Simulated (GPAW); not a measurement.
**Whose spectrum is this?**

Method: GPAW, PBE, RPA, without spin-orbit coupling, line width 0.15 eV (Lorentzian); metals get a typed carrier damping. The response is along the first axis of the cell.

| E (eV) | Im ε |
| --- | --- |
| 0.00 | 0.00 |
| 0.50 | 0.10 |
| 1.00 | 0.83 |
| 1.50 | 0.67 |
| 2.00 | 1.60 |
| 2.50 | 1.83 |
| 3.00 | 2.63 |
| 3.50 | 2.78 |
| 4.00 | 4.11 |
| 4.50 | 4.55 |
| 5.00 | 4.36 |
| 5.50 | 4.99 |
| 6.00 | 6.59 |
| 6.50 | 4.89 |
| 7.00 | 4.39 |
| 7.50 | 5.13 |
| 8.00 | 4.72 |
| 8.50 | 4.20 |
| 9.00 | 2.67 |
| 9.50 | 2.22 |
| 10.00 | 1.66 |
| 10.50 | 1.56 |
| 11.00 | 1.51 |
| 11.50 | 1.50 |
| 12.00 | 1.29 |
| 12.50 | 1.22 |
| 13.00 | 1.05 |
| 13.50 | 0.84 |

**Question.** All candidates were run at this level. Which one is shown?
A. CdS (F-43m)
B. MgS (Fm-3m)
C. WS2 (P6_3/mmc)

**Answer.** A. CdS (F-43m): ε∞ = 5.93 along the first axis, strongest peak along the first axis at 6.00 eV. The others: MgS (Fm-3m), ε∞ = 5.01 along the first axis, strongest peak along the first axis at 6.23 eV; WS2 (P6_3/mmc), ε∞ = 12.33 along the first axis, strongest peak along the first axis at 3.34 eV.

Wall times in the study that this comes from, which may hold more runs than are used here (GPAW, PBE, cutoff 500 eV), on shared hosts:

| run | formula | atoms | k-mesh | local-field cutoff | hardware | runs | wall time |
| --- | --- | --- | --- | --- | --- | --- | --- |
| SCF | CdS | 2 | 7×7×7 | – | 1 thread of Intel Xeon Platinum 8375C at 2.90GHz (Ice Lake) | 6 | 6.5 to 10 s each |
| states at fixed density | CdS | 2 | 10×10×10 | – | 1 thread of Intel Xeon Platinum 8375C at 2.90GHz (Ice Lake) | 6 | 50 s to 1.7 min each |
| dielectric function | CdS | 2 | 10×10×10 | 50 eV | 1 thread of Intel Xeon Platinum 8375C at 2.90GHz (Ice Lake) | 1 | 8.4 s |
| SCF | MgS | 2 | 7×7×7 | – | 1 thread of Arm Neoverse V1 | 6 | 4.8 to 7.6 s each |
| states at fixed density | MgS | 2 | 12×12×12 | – | 1 thread of Arm Neoverse V1 | 6 | 30 to 66 s each |
| dielectric function | MgS | 2 | 12×12×12 | 50 eV | 1 thread of Arm Neoverse V1 | 1 | 6.9 s |
| SCF | WS2 | 6 | 9×9×2 | – | 1 thread of AMD EPYC 9R45 (Zen 5) | 1 | 22 s |
| states at fixed density | WS2 | 6 | 12×12×3 | – | 1 thread of AMD EPYC 9R45 (Zen 5) | 1 | 2.6 min |
| dielectric function | WS2 | 6 | 12×12×3 | 50 eV | 1 thread of AMD EPYC 9R45 (Zen 5) | 1 | 25 s |

Each time is that of one step. Some steps read the files of earlier runs, which need not all be listed here.
